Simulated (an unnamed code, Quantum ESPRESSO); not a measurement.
## VFe (P1, 2 atoms in the cell) computed with different codes at matched settings

Self-consistent single point.

```
VFe
1.0
    2.93951     0.00000     0.00000
    0.00000     2.93951     0.00000
    0.00000     0.00000     2.93951
V Fe
1 1
Direct
  0.51485   0.49475   0.49972
  0.98515   0.00525   0.00028
```
Moments meant for the start (each program seeds them in its own way; μB, in the order of the atoms V Fe): 2.0 4.0.

Shared settings, as the unnamed code writes them: kpoints.mp_grid.grid = 6 6 6; scf.occupations.method = fermi_dirac; scf.occupations.width = 0.0073 Ry. Potentials and cutoffs stand in the table.

```tsv
code	model	pressure (GPa)	largest force (eV/Å)	size of the net moment (μB/atom)	cutoff
Quantum ESPRESSO	PBEsol, GBRV 1.5 ultrasoft (PBESOL) pseudopotentials	-17.39	0.277	0.40	50 Ry
unnamed code	PBEsol, PAW files made with PBE	-18.15	0.266	0.40	default
```

On the unnamed code's run: the magnetic order is the one reached from the typed start; others were not searched systematically. The program warned that a starting moment was not kept.

The spread over the programs that give each value: pressure within 0.76 GPa; largest force within 0.011 eV/Å; size of the net moment within 0.00 μB/atom.

The unnamed code's pressure is given at a fixed set of plane waves, as the other plane-wave codes print theirs; with its correction for the finite basis it is -17.99 GPa.

The shared mesh is coarse (it stands for a supercell whose shortest vector is 18 Å), so the values are not converged in it.

The starting cell comes from a database of computed structures (which also holds hypothetical and non-ambient phases and stackings), without a prior relaxation at this level. Its atoms were displaced at random from the sites of space group no. 221.

Keys are those of the unnamed code.
